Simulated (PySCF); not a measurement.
**Worked example: chemical shift, span and skew from a shielding tensor**

3-hydroxypropanenitrile (C₃H₅NO), SMILES N#CCCO. Atoms are numbered in the order given.

```xyz
10

N      2.5302     0.2501     0.4030
C      1.4773    -0.1329     0.1130
C      0.1342    -0.5704    -0.2373
C     -0.9433     0.4645     0.1146
O     -2.2216    -0.0115    -0.1753
H      0.1099    -0.7893    -1.3184
H     -0.0895    -1.5138     0.2855
H     -0.9087     0.6649     1.1962
H     -0.7165     1.4204    -0.3943
H     -2.3431    -0.0088    -1.1303
```
Charge 0, spin multiplicity 1.

Coordinates come from a PBE0-D3(BJ)/def2-SVP optimisation. The values are those of a single conformer.

GIAO shieldings from PBE/pcSseg-1 (PySCF), non-relativistic, no solvent. The symmetric part of the tensor of C4 has the principal values 81.7, 104.0, 157.9 ppm. The same nucleus in TMS has σ = 182.0 ppm at this level (PySCF, at its B3LYP-D3(BJ)/def2-TZVP geometry).

Q: Work out the isotropic shielding, the ¹³C shift against TMS, the span and the skew.

A: 
σ(iso) = (σ11 + σ22 + σ33)/3 = 114.5 ppm. δ = σ(ref) − σ(iso) = 182.0 − (114.5) = 67.5 ppm.
Span Ω = σ33 − σ11 = 76.2 ppm. Skew κ = 3(σ(iso) − σ22)/Ω = 0.41. Tumbling in solution averages the tensor to δ; in a static solid the shielding alone would spread this spin-1/2 line over Ω.
